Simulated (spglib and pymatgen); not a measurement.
Space group P6₃/mmc (No. 194); a = b = 5.1008 Å, c = 8.6302 Å, α = β = 90.00°, γ = 120.00°

```tsv
atom	site	symmetry	x	y	z
Sc	4f	3m.	0.3333	0.6667	0.0679
Ru	6h	mm2	0.3440	0.1720	0.2500
Ru	2a	-3m.	0.0000	0.0000	0.0000
```

### Question
Generate every atomic position in the conventional cell.

### Answer
12 atoms, in fractional coordinates:

```json
[
 {"atom": "Sc", "x": "0.3333", "y": "0.6667", "z": "0.0679"},
 {"atom": "Sc", "x": "0.3333", "y": "0.6667", "z": "0.4321"},
 {"atom": "Sc", "x": "0.6667", "y": "0.3333", "z": "0.5679"},
 {"atom": "Sc", "x": "0.6667", "y": "0.3333", "z": "0.9321"},
 {"atom": "Ru", "x": "0.1720", "y": "0.3440", "z": "0.7500"},
 {"atom": "Ru", "x": "0.1720", "y": "0.8280", "z": "0.7500"},
 {"atom": "Ru", "x": "0.3440", "y": "0.1720", "z": "0.2500"},
 {"atom": "Ru", "x": "0.6560", "y": "0.8280", "z": "0.7500"},
 {"atom": "Ru", "x": "0.8280", "y": "0.1720", "z": "0.2500"},
 {"atom": "Ru", "x": "0.8280", "y": "0.6560", "z": "0.2500"},
 {"atom": "Ru", "x": "0.0000", "y": "0.0000", "z": "0.0000"},
 {"atom": "Ru", "x": "0.0000", "y": "0.0000", "z": "0.5000"}
]
```

The structure is the DFT-relaxed one (GGA, GGA+U or r2SCAN) of Materials Project entry mp-567750. By spglib and pymatgen, symprec 0.01 Å.
